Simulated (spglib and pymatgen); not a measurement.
# LaLuS₃ structure problem

```cif
data_La4Lu4S12
_chemical_formula_sum 'La4 Lu4 S12'
_space_group_name_H-M_alt 'Pnma'
_space_group_IT_number 62
_space_group_name_Hall '-P 2ac 2n'
_cell_length_a 7.33022
_cell_length_b 9.86328
_cell_length_c 6.70515
_cell_angle_alpha 90.000
_cell_angle_beta 90.000
_cell_angle_gamma 90.000
loop_
_atom_site_label
_atom_site_type_symbol
_atom_site_symmetry_multiplicity
_atom_site_Wyckoff_symbol
_atom_site_fract_x
_atom_site_fract_y
_atom_site_fract_z
_atom_site_occupancy
La1 La 4 c 0.09242 0.25000 0.03456 1
Lu1 Lu 4 b 0.00000 0.00000 0.50000 1
S1 S 8 d 0.31196 0.06526 0.31978 1
S2 S 4 c 0.04405 0.75000 0.36870 1
```

Q: Compute the powder pattern for Cu Kα radiation (λ = 1.54184 Å).

A: Simulated powder pattern, Cu Kα, λ = 1.54184 Å (kinematic, ideal powder, no thermal factors, no anomalous dispersion; the 30 strongest lines at most, above 1 %, up to 2θ = 90°):

| 2θ (°) | d (Å) | I/Imax (%) | hkl |
|---|---|---|---|
| 17.93 | 4.948 | 10 | (101) |
| 20.08 | 4.422 | 13 | (111) |
| 24.28 | 3.665 | 19 | (200) |
| 25.50 | 3.493 | 100 | (121) |
| 25.93 | 3.436 | 5.4 | (210) |
| 26.59 | 3.353 | 22 | (002) |
| 30.69 | 2.913 | 7.4 | (112) |
| 32.70 | 2.738 | 8.7 | (131) |
| 36.32 | 2.474 | 20 | (202) |
| 36.44 | 2.466 | 18 | (040) |
| 36.72 | 2.447 | 6.6 | (230) |
| 37.48 | 2.399 | 8.8 | (212) |
| 39.24 | 2.296 | 14 | (301) |
| 40.34 | 2.236 | 10 | (311) |
| 40.81 | 2.211 | 10 | (222) |
| 43.48 | 2.081 | 9.5 | (321) |
| 44.27 | 2.046 | 12 | (240) |
| 45.67 | 1.986 | 15 | (042) |
| 46.29 | 1.962 | 30 | (123) |
| 48.36 | 1.882 | 4.9 | (331) |
| 52.39 | 1.746 | 11 | (242) |
| 53.33 | 1.718 | 6.8 | (420) |
| 54.62 | 1.680 | 8.8 | (341) |
| 59.23 | 1.560 | 11 | (161) |
| 60.57 | 1.529 | 9.7 | (422) |
| 65.13 | 1.432 | 4.6 | (501) |
| 72.54 | 1.303 | 6.2 | (163) |
| 74.45 | 1.274 | 4.3 | (125) |
| 77.00 | 1.238 | 6.9 | (541) |
| 79.97 | 1.200 | 4.1 | (424) |

Structure: Materials Project mp-1106374, relaxed with DFT. Worked out with spglib and pymatgen to 0.01 Å.
